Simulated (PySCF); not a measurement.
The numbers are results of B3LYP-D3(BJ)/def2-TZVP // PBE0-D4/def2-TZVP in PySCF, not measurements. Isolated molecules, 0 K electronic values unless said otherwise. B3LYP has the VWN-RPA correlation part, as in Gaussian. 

Reference species (SMILES): `[CH3][Al][CH3]` (neutral, multiplicity 2).

| Quantity | Value |
|---|---|
| dipole moment | 0.32 D |

Changed species: `[AlH2]` (radical fragment; the reference has radical fragment).

Task: Predict the effect on the dipole moment.

Result: the dipole moment increases by 0.18 D, to 0.50 D.
